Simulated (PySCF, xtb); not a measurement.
Homolysis of single bonds, series SiF3-X. Gas-phase values, no solvent. One relaxed conformer stands for each flexible species; it need not be the lowest. Strings in code marks are SMILES.

Quantity: homolytic bond dissociation enthalpy at 298 K (no spin–orbit term), in kcal/mol. Enthalpy corrections at 298 K come from GFN2-xTB frequencies (xtb).

A: Si–S bond of `F[Si](F)(F)S`, giving `F[Si](F)F` and `[SH]`
B: F–Si bond of `F[Si](F)(F)[SeH]`, giving `F[Si](F)[SeH]` (F–Si–Se–H torsion 62°) and `[F]`
C: F–Si bond of `F[Si](F)(F)Cl`, giving `F[Si](F)Cl` and `[F]`
D: Si–Cl bond of `F[Si](F)(F)Cl`, giving `F[Si](F)F` and `[Cl]`
E: F–Si bond of `F[Si](F)(F)F`, giving `F[Si](F)F` and `[F]`

Rank these by homolytic bond dissociation enthalpy at 298 K (no spin–orbit term) (lowest first), as r2SCAN-D4/def2-TZVP (PySCF) gives it.

A (94.3 kcal/mol), D (116.4 kcal/mol), B (154.9 kcal/mol), C (157.3 kcal/mol), E (160.0 kcal/mol)
